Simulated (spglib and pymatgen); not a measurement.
## TbH$_{3}$O$_{3}$: a form to analyse

A powder of TbH$_{3}$O$_{3}$ is hexagonal.

Simulated powder pattern, Cu Kα, λ = 1.54184 Å (kinematic, ideal powder, no thermal factors, no anomalous dispersion; the 18 strongest lines at most, above 1 %, up to 2θ = 90°):

| 2θ (°) | I/Imax (%) |
|---|---|
| 16.33 | 97 |
| 28.48 | 73 |
| 30.08 | 100 |
| 33.00 | 17 |
| 41.90 | 70 |
| 44.13 | 14 |
| 50.43 | 25 |
| 51.44 | 63 |
| 51.50 | 11 |
| 54.40 | 8.7 |
| 58.93 | 11 |
| 59.90 | 20 |
| 67.58 | 21 |
| 70.11 | 6.8 |
| 74.96 | 15 |
| 81.19 | 11 |
| 81.99 | 18 |
| 82.04 | 8.9 |

### Question
Assign Miller indices and find the cell.

### Answer
Centring P, a = 6.2691 Å, b = 6.2691 Å, c = 3.5488 Å, α = 90.00°, β = 90.00°, γ = 120.00°. Lines: 16.33° (1 0 -1 0), 28.48° (1 1 -2 0), 30.08° (1 0 -1 1), 33.00° (2 0 -2 0), 41.90° (2 0 -2 1), 44.13° (2 1 -3 0)+(1 2 -3 0), 50.43° (3 0 -3 0), 51.44° (2 1 -3 1)+(1 2 -3 1), 51.50° (0002), 54.40° (1 0 -1 2), 58.93° (2 2 -4 0), 59.90° (1 1 -2 2), 67.58° (1 3 -4 1)+(3 1 -4 1), 70.11° (2 1 -3 2)+(1 2 -3 2), 74.96° (3 0 -3 2), 81.19° (4 1 -5 0)+(1 4 -5 0), 81.99° (2 3 -5 1)+(3 2 -5 1), 82.04° (2 2 -4 2). The structure behind the pattern has space group P6₃/m (No. 176); the lines alone need not fix it.

The structure is the DFT-relaxed one (GGA, GGA+U or r2SCAN) of Materials Project entry mp-24121. By spglib and pymatgen, symprec 0.01 Å.
